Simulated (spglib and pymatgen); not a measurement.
```cif
data_La9Ni27
_chemical_formula_sum 'La9 Ni27'
_space_group_name_H-M_alt 'R-3m :H'
_space_group_IT_number 166
_space_group_name_Hall '-R 3 2"'
_cell_length_a 5.00343
_cell_length_b 5.00343
_cell_length_c 24.86885
_cell_angle_alpha 90.000
_cell_angle_beta 90.000
_cell_angle_gamma 120.000
loop_
_atom_site_label
_atom_site_type_symbol
_atom_site_symmetry_multiplicity
_atom_site_Wyckoff_symbol
_atom_site_fract_x
_atom_site_fract_y
_atom_site_fract_z
_atom_site_occupancy
La1 La 6 c 0.00000 0.00000 0.13789 1
La2 La 3 a 0.00000 0.00000 0.00000 1
Ni1 Ni 18 h 0.00224 0.50112 0.08043 1
Ni2 Ni 3 b 0.00000 0.00000 0.50000 1
Ni3 Ni 6 c 0.00000 0.00000 0.33212 1
```

Question: Compute the powder pattern for Mo Kα radiation (λ = 0.71073 Å).

Answer: Simulated powder pattern, Mo Kα, λ = 0.71073 Å (kinematic, ideal powder, no thermal factors, no anomalous dispersion; the 30 strongest lines at most, above 1 %, up to 2θ = 45°):

```tsv
2θ (°)	d (Å)	I/Imax (%)	hkl
14.86	2.747	44	(1 0 -1 7)
16.18	2.526	40	(0 1 -1 8)
16.33	2.502	49	(1 1 -2 0)
18.95	2.158	41	(0 2 -2 1)
19.10	2.142	100	(1 1 -2 6)
19.17	2.134	13	(2 0 -2 2)
19.75	2.072	14	(0 0 0 12)
20.01	2.046	11	(0 2 -2 4)
20.42	2.004	17	(0 1 -1 11)
20.61	1.986	21	(2 0 -2 5)
22.09	1.855	11	(1 1 -2 9)
24.75	1.658	7.0	(0 0 0 15)
24.97	1.644	5.3	(0 1 -1 14)
27.65	1.487	15	(2 1 -3 7)
28.39	1.449	17	(1 2 -3 8)
28.49	1.444	10	(3 0 -3 0)
28.70	1.434	9.2	(0 2 -2 13)
29.80	1.382	13	(1 1 -2 15)
29.99	1.374	16	(2 0 -2 14)
30.20	1.364	25	(0 3 -3 6)+(3 0 -3 6)
31.08	1.326	8.8	(1 2 -3 11)
33.01	1.251	26	(2 2 -4 0)
36.38	1.138	6.7	(1 3 -4 7)
36.97	1.121	7.0	(3 1 -4 8)
36.99	1.120	5.4	(0 2 -2 19)
38.09	1.089	6.1	(0 3 -3 15)+(3 0 -3 15)
38.76	1.071	8.7	(2 2 -4 12)
38.78	1.070	7.0	(1 1 -2 21)
41.70	0.999	7.7	(2 2 -4 15)
44.15	0.946	4.8	(4 1 -5 0)
```

Structure: Materials Project mp-2764, relaxed with DFT. Worked out with spglib and pymatgen to 0.01 Å.
